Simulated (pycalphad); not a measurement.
All values are pycalphad results on the COST 507 light-alloy database (1999) (1 atm), not direct measurements. No gas phase is included, though pure Li would boil below 1900 K. The data set is of 1999 and partly superseded.

Problem. How does the equilibrium phase assembly of Al-7.233Li-3.003Cu (wt.%) change on cooling from 1900 K to 500 K?

Solution. 
```tsv
T (K)	phases above	phases below
870.0	liquid	fcc + liquid
861.9	fcc + liquid	ALLI + fcc + liquid
839.0	ALLI + fcc + liquid	ALCULI_T2 + ALLI + fcc
```
Changes were sought between steps of 25 K, so a narrower field can be missed.

Database names, with the compositions (at.%) that they take in these runs: ALLI: Al 53 Li 46; ALCULI_T2: Al 57 Li 32 Cu 11.
